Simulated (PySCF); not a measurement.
Precursor series Sc F-NH2. Isolated molecules, 0 K electronic values unless said otherwise. One relaxed conformer stands for each flexible species; it need not be the lowest.

Level of theory: B3LYP-D3(BJ)/def2-TZVP // BP86-D3(BJ)/def2-SVP run with PySCF. B3LYP has the VWN-RPA correlation part, as in Gaussian. 

```tsv
species	charge on the central atom (Mulliken) (e)	coordination number	mean distance from the central atom to its bonded neighbours (Å)	LUMO (eV)	charge on the central atom (meta-Löwdin) (e)
0 of 3 F replaced by NH2 ([Sc(F)3])	1.50	3	1.832	-3.04	1.57
1 of 3 F replaced by NH2 ([Sc(F)2(NH2)])	1.42	3	1.884	-2.33	1.43
2 of 3 F replaced by NH2 ([Sc(F)(NH2)2])	1.38	3	1.937	-1.77	1.31
3 of 3 F replaced by NH2	1.36	3	1.992	-1.32	1.21
```
